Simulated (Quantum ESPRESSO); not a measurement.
# Magnetic state of MnZn3 from several starts, part 2 of 3

Aim: find out which collinear order of MnZn3 costs least.

Quantum ESPRESSO 7.5; PBE; plane waves with GBRV 1.5 PBE potentials, no spin-orbit coupling.

So far, absolute magnetization (μB): step 2 (run 1 (ferro +)) 3.63.

### 4. Run 3 (antiferro q=(0,1/2,1/2) +−)

This order needs a doubled cell of 8 atoms.

The input, pw.in:

```
&CONTROL
  calculation = 'scf'
  prefix = 'pwscf'
  outdir = './tmp'
  pseudo_dir = './pseudo'
  disk_io = 'nowf'
  tprnfor = .true.
  tstress = .true.
/
&SYSTEM
  ibrav = 0
  celldm(1) = 8
  nat = 8
  ntyp = 3
  ecutwfc = 40
  ecutrho = 280
  nbnd = 91
  occupations = 'smearing'
  smearing = 'fd'
  degauss = 0.00367493
  nspin = 2
  starting_magnetization(1) = 0.2333
  starting_magnetization(2) = -0.2333
  starting_magnetization(3) = 0
/
&ELECTRONS
  conv_thr = 1.6d-08
  electron_maxstep = 150
  mixing_beta = 0.3
/
ATOMIC_SPECIES
Mn1    54.9380 mn_pbe_v1.5.uspp.F.UPF
Mn2    54.9380 mn_pbe_v1.5.uspp.F.UPF
Zn     65.3800 zn_pbe_v1.uspp.F.UPF
CELL_PARAMETERS alat
   0.9117928551319    0.0000000000000    0.0000000000000
   0.0000000000000    1.8235857102639    0.0000000000000
   0.0000000000000    0.9117928551319    0.9117928551319
ATOMIC_POSITIONS crystal
Mn1     0.0000000000    0.0000000000    0.0000000000
Mn2     0.0000000000    0.5000000000    0.0000000000
Zn      0.0000000000    0.0000000000    0.5000000000
Zn      0.0000000000    0.5000000000    0.5000000000
Zn      0.5000000000    0.7500000000    0.5000000000
Zn      0.5000000000    0.2500000000    0.5000000000
Zn      0.5000000000    0.2500000000    0.0000000000
Zn      0.5000000000    0.7500000000    0.0000000000
K_POINTS automatic
8 4 8 0 0 0
```

Launch:

```bash
$ OMP_NUM_THREADS=1 mpirun -n 4 pw.x -nk 4 -in pw.in > pw.out
```

What it wrote:

```text
     [... lines left out ...]
Program PWSCF v.7.5 starts
     [... lines left out ...]
     number of atoms/cell      =            8
     [... lines left out ...]
     number of electrons       =       150.00
     number of Kohn-Sham states=           91
     kinetic-energy cutoff     =      40.0000  Ry
     charge density cutoff     =     280.0000  Ry
     scf convergence threshold =      1.6E-08
     [... lines left out ...]
     16 Sym. Ops., with inversion, found
     [... lines left out ...]
     number of k points=    45  Fermi-Dirac smearing, width (Ry)=  0.0037
     [... lines left out ...]
     iteration # 15     ecut=    40.00 Ry     beta= 0.30
     [... lines left out ...]
     Magnetic moment per site  (integrated on atomic sphere of radius R)
     atom   1 (R=0.266)  charge= 13.6104  magn=  3.1706
     atom   2 (R=0.266)  charge= 13.6103  magn= -3.1706
     atom   3 (R=0.266)  charge= 18.8815  magn=  0.0000
     atom   4 (R=0.266)  charge= 18.8815  magn= -0.0000
     atom   5 (R=0.266)  charge= 18.8747  magn= -0.0000
     atom   6 (R=0.266)  charge= 18.8747  magn= -0.0000
     atom   7 (R=0.266)  charge= 18.8748  magn= -0.0000
     atom   8 (R=0.266)  charge= 18.8748  magn= -0.0000
     [... lines left out ...]
     the Fermi energy is    14.4022 ev
!    total energy              =   -3191.74829677 Ry
     estimated scf accuracy    <          4.1E-09 Ry
     smearing contrib. (-TS)   =      -0.00232222 Ry
     [... lines left out ...]
     total magnetization       =    -0.00 Bohr mag/cell
     absolute magnetization    =     7.12 Bohr mag/cell
     convergence has been achieved in  15 iterations
     [... lines left out ...]
     Total force =     0.000028     Total SCF correction =     0.000056
     [... lines left out ...]
          total   stress  (Ry/bohr**3)                   (kbar)     P=      -22.20
     [... lines left out ...]
```

It took 2.4 min on 4 MPI ranks of Intel Xeon 6975P-C (Granite Rapids), shared host; peak memory 1 GiB; 9.7 min of CPU time.

Spin moment in the atom's sphere by atom:

| atom | spin moment in the atom's sphere (μB) |
| --- | --- |
| Mn1 | 3.17 |
| Mn2 | -3.17 |
| Zn3 | 0.00 |
| Zn4 | 0.00 |
| Zn5 | 0.00 |
| Zn6 | 0.00 |
| Zn7 | 0.00 |
| Zn8 | 0.00 |

Numbers from this step:

| Quantity | Value |
| --- | --- |
| smearing term TS | 0.03160 eV |
| pressure | -2.220 GPa |
| magnetization | 0 μB |
| absolute magnetization | 7.118 μB |
| final state | antiferromagnetic |

### 5. Run 4, typed as antiferro q=(1/2,1/2,1/2) +−

This order needs a doubled cell of 8 atoms.

The input, pw.in:

```
&CONTROL
  calculation = 'scf'
  prefix = 'pwscf'
  outdir = './tmp'
  pseudo_dir = './pseudo'
  disk_io = 'nowf'
  tprnfor = .true.
  tstress = .true.
/
&SYSTEM
  ibrav = 0
  celldm(1) = 8
  nat = 8
  ntyp = 3
  ecutwfc = 40
  ecutrho = 280
  nbnd = 91
  occupations = 'smearing'
  smearing = 'fd'
  degauss = 0.00367493
  nspin = 2
  starting_magnetization(1) = 0.2333
  starting_magnetization(2) = -0.2333
  starting_magnetization(3) = 0
/
&ELECTRONS
  conv_thr = 1.6d-08
  electron_maxstep = 150
  mixing_beta = 0.3
/
ATOMIC_SPECIES
Mn1    54.9380 mn_pbe_v1.5.uspp.F.UPF
Mn2    54.9380 mn_pbe_v1.5.uspp.F.UPF
Zn     65.3800 zn_pbe_v1.uspp.F.UPF
CELL_PARAMETERS alat
   1.8235857102639    0.0000000000000    0.0000000000000
   0.9117928551319    0.9117928551319    0.0000000000000
   0.9117928551319    0.0000000000000    0.9117928551319
ATOMIC_POSITIONS crystal
Mn1     0.0000000000    0.0000000000    0.0000000000
Mn2     0.5000000000    0.0000000000    0.0000000000
Zn      0.5000000000    0.5000000000    0.5000000000
Zn      0.0000000000    0.5000000000    0.5000000000
Zn      0.0000000000    0.0000000000    0.5000000000
Zn      0.5000000000    0.0000000000    0.5000000000
Zn      0.0000000000    0.5000000000    0.0000000000
Zn      0.5000000000    0.5000000000    0.0000000000
K_POINTS automatic
4 8 8 0 0 0
```

What it wrote:

```text
     [... lines left out ...]
Program PWSCF v.7.5 starts
     [... lines left out ...]
     number of atoms/cell      =            8
     [... lines left out ...]
     number of electrons       =       150.00
     number of Kohn-Sham states=           91
     kinetic-energy cutoff     =      40.0000  Ry
     charge density cutoff     =     280.0000  Ry
     scf convergence threshold =      1.6E-08
     [... lines left out ...]
     48 Sym. Ops., with inversion, found
     [... lines left out ...]
     number of k points=    19  Fermi-Dirac smearing, width (Ry)=  0.0037
     [... lines left out ...]
     iteration # 15     ecut=    40.00 Ry     beta= 0.30
     [... lines left out ...]
     Magnetic moment per site  (integrated on atomic sphere of radius R)
     atom   1 (R=0.266)  charge= 13.6244  magn=  2.9496
     atom   2 (R=0.266)  charge= 13.6244  magn= -2.9496
     atom   3 (R=0.266)  charge= 18.8770  magn=  0.0000
     atom   4 (R=0.266)  charge= 18.8770  magn=  0.0000
     atom   5 (R=0.266)  charge= 18.8770  magn=  0.0000
     atom   6 (R=0.266)  charge= 18.8770  magn=  0.0000
     atom   7 (R=0.266)  charge= 18.8770  magn=  0.0000
     atom   8 (R=0.266)  charge= 18.8770  magn=  0.0000
     [... lines left out ...]
     the Fermi energy is    14.2113 ev
!    total energy              =   -3191.71332360 Ry
     estimated scf accuracy    <          2.1E-09 Ry
     smearing contrib. (-TS)   =      -0.00351128 Ry
     [... lines left out ...]
     total magnetization       =     0.00 Bohr mag/cell
     absolute magnetization    =     6.53 Bohr mag/cell
     convergence has been achieved in  15 iterations
     [... lines left out ...]
     Total force =     0.000000     Total SCF correction =     0.000000
     [... lines left out ...]
          total   stress  (Ry/bohr**3)                   (kbar)     P=      -22.44
     [... lines left out ...]
```

Run time: 87 s. Hardware: 4 MPI ranks; peak memory 0.83 GiB; 5.8 min of CPU time.

This step gave:

```yaml
smearing_term_ts: 0.04777 eV
pressure: -2.244 GPa
magnetization: 0 μB
absolute_magnetization: 6.535 μB
final_state: antiferromagnetic
largest_moment: 2.950 μB
```

### 6. Run 5 (no spin polarisation)

The input, pw.in:

```
&CONTROL
  calculation = 'scf'
  prefix = 'pwscf'
  outdir = './tmp'
  pseudo_dir = './pseudo'
  disk_io = 'nowf'
  tprnfor = .true.
  tstress = .true.
/
&SYSTEM
  ibrav = 0
  celldm(1) = 8
  nat = 4
  ntyp = 2
  ecutwfc = 40
  ecutrho = 280
  nbnd = 48
  occupations = 'smearing'
  smearing = 'fd'
  degauss = 0.00367493
/
&ELECTRONS
  conv_thr = 8d-09
  electron_maxstep = 150
  mixing_beta = 0.3
/
ATOMIC_SPECIES
Mn     54.9380 mn_pbe_v1.5.uspp.F.UPF
Zn     65.3800 zn_pbe_v1.uspp.F.UPF
CELL_PARAMETERS alat
   0.9117928551319    0.0000000000000    0.0000000000000
   0.0000000000000    0.9117928551319    0.0000000000000
   0.0000000000000    0.0000000000000    0.9117928551319
ATOMIC_POSITIONS crystal
Mn      0.0000000000    0.0000000000    0.0000000000
Zn      0.0000000000    0.5000000000    0.5000000000
Zn      0.5000000000    0.0000000000    0.5000000000
Zn      0.5000000000    0.5000000000    0.0000000000
K_POINTS automatic
8 8 8 0 0 0
```

What it wrote:

```text
     [... lines left out ...]
Program PWSCF v.7.5 starts
     [... lines left out ...]
     number of atoms/cell      =            4
     [... lines left out ...]
     number of electrons       =        75.00
     number of Kohn-Sham states=           48
     kinetic-energy cutoff     =      40.0000  Ry
     charge density cutoff     =     280.0000  Ry
     scf convergence threshold =      8.0E-09
     [... lines left out ...]
     48 Sym. Ops., with inversion, found
     [... lines left out ...]
     number of k points=    35  Fermi-Dirac smearing, width (Ry)=  0.0037
     [... lines left out ...]
     iteration # 13     ecut=    40.00 Ry     beta= 0.30
     [... lines left out ...]
     the Fermi energy is    14.2060 ev
!    total energy              =   -1595.82229658 Ry
     estimated scf accuracy    <          3.9E-10 Ry
     smearing contrib. (-TS)   =      -0.00404675 Ry
     [... lines left out ...]
     convergence has been achieved in  13 iterations
     [... lines left out ...]
     Total force =     0.000000     Total SCF correction =     0.000000
     [... lines left out ...]
          total   stress  (Ry/bohr**3)                   (kbar)     P=      -91.69
     [... lines left out ...]
```

The job ended after 13 s (4 MPI ranks; peak memory 0.39 GiB; 51 s of CPU time).

Read from the output:

```
smearing term TS : 0.05506 eV
pressure         : -9.169 GPa
final state      : non-magnetic (no spin polarisation)
```

### 7. Ranking

An order is kept where moments of 0.15 μB or more survive with the typed signs; meshes match where a doubled cell samples the same k points as the first cell.

Orders:

| start | final state | typed order kept | energy over the lowest (meV a seeded atom) | largest site moment (μB) | net moment (μB a cell of the first run) | mesh matched | CPU time (s) |
| --- | --- | --- | --- | --- | --- | --- | --- |
| ferro + | ferromagnetic | yes | 28.9 | 3.122 | 2.854 | yes | 90.72 |
| antiferro q=(0,0,1/2) +- | antiferromagnetic | yes | 23.59 | 3.018 | 0 | yes | 568.6 |
| antiferro q=(0,1/2,1/2) +- | antiferromagnetic | yes | 0 | 3.171 | 0 | yes | 584.3 |
| antiferro q=(1/2,1/2,1/2) +- | antiferromagnetic | yes | 237.9 | 2.95 | 0 | yes | 345.2 |
| no spin polarisation | non-magnetic | - | 705.5 | 0 | 0 | yes | 51.31 |

### 8. The lowest state again, with its states saved

The input, pw.in:

```
&CONTROL
  calculation = 'scf'
  prefix = 'pwscf'
  outdir = './tmp'
  pseudo_dir = './pseudo'
  disk_io = 'low'
  tprnfor = .true.
  tstress = .true.
/
&SYSTEM
  ibrav = 0
  celldm(1) = 8
  nat = 8
  ntyp = 3
  ecutwfc = 40
  ecutrho = 280
  nbnd = 95
  occupations = 'smearing'
  smearing = 'fd'
  degauss = 0.00367493
  nspin = 2
  starting_magnetization(1) = 0.2333
  starting_magnetization(2) = -0.2333
  starting_magnetization(3) = 0
/
&ELECTRONS
  conv_thr = 1.6d-08
  electron_maxstep = 150
  mixing_beta = 0.3
/
ATOMIC_SPECIES
Mn1    54.9380 mn_pbe_v1.5.uspp.F.UPF
Mn2    54.9380 mn_pbe_v1.5.uspp.F.UPF
Zn     65.3800 zn_pbe_v1.uspp.F.UPF
CELL_PARAMETERS alat
   0.9117928551319    0.0000000000000    0.0000000000000
   0.0000000000000    1.8235857102639    0.0000000000000
   0.0000000000000    0.9117928551319    0.9117928551319
ATOMIC_POSITIONS crystal
Mn1     0.0000000000    0.0000000000    0.0000000000
Mn2     0.0000000000    0.5000000000    0.0000000000
Zn      0.0000000000    0.0000000000    0.5000000000
Zn      0.0000000000    0.5000000000    0.5000000000
Zn      0.5000000000    0.7500000000    0.5000000000
Zn      0.5000000000    0.2500000000    0.5000000000
Zn      0.5000000000    0.2500000000    0.0000000000
Zn      0.5000000000    0.7500000000    0.0000000000
K_POINTS automatic
8 4 8 0 0 0
```

What it wrote:

```text
     [... lines left out ...]
Program PWSCF v.7.5 starts
     [... lines left out ...]
     number of atoms/cell      =            8
     [... lines left out ...]
     number of electrons       =       150.00
     number of Kohn-Sham states=           95
     kinetic-energy cutoff     =      40.0000  Ry
     charge density cutoff     =     280.0000  Ry
     scf convergence threshold =      1.6E-08
     [... lines left out ...]
     16 Sym. Ops., with inversion, found
     [... lines left out ...]
     number of k points=    45  Fermi-Dirac smearing, width (Ry)=  0.0037
     [... lines left out ...]
     iteration # 15     ecut=    40.00 Ry     beta= 0.30
     [... lines left out ...]
     Magnetic moment per site  (integrated on atomic sphere of radius R)
     atom   1 (R=0.266)  charge= 13.6104  magn=  3.1706
     atom   2 (R=0.266)  charge= 13.6103  magn= -3.1706
     atom   3 (R=0.266)  charge= 18.8815  magn=  0.0000
     atom   4 (R=0.266)  charge= 18.8815  magn= -0.0000
     atom   5 (R=0.266)  charge= 18.8747  magn= -0.0000
     atom   6 (R=0.266)  charge= 18.8747  magn= -0.0000
     atom   7 (R=0.266)  charge= 18.8747  magn= -0.0000
     atom   8 (R=0.266)  charge= 18.8747  magn= -0.0000
     [... lines left out ...]
     the Fermi energy is    14.4022 ev
!    total energy              =   -3191.74829677 Ry
     estimated scf accuracy    <          2.4E-09 Ry
     smearing contrib. (-TS)   =      -0.00232220 Ry
     [... lines left out ...]
     total magnetization       =    -0.00 Bohr mag/cell
     absolute magnetization    =     7.12 Bohr mag/cell
     convergence has been achieved in  15 iterations
     [... lines left out ...]
     Total force =     0.000035     Total SCF correction =     0.000075
     [... lines left out ...]
          total   stress  (Ry/bohr**3)                   (kbar)     P=      -22.87
     [... lines left out ...]
```

The job ended after 3 min (4 MPI ranks; peak memory 1 GiB).

This step gave:

```
smearing term TS       : 0.03160 eV
pressure               : -2.287 GPa
magnetization          : 0 μB
absolute magnetization : 7.118 μB
final state            : antiferromagnetic
largest moment         : 3.171 μB
```

(Continued in part 3 of 3.)

[Logs and program files are shortened in this print: banners, set-up blocks, solver, clock and traceback lines can be left out without a mark of their own.]

[Logs are printed without paths, hosts, clocks, repeated set-up lines and the standing remarks that a program may print on its own settings, such as how far it seeks lower states.]

[Hosts, paths, dates, database ids (printed as entryN), source tags and the programs' standing remarks are cut or masked in the printed files.]

[Where a cell is said to come from a database of computed structures, the database is the Materials Project.]
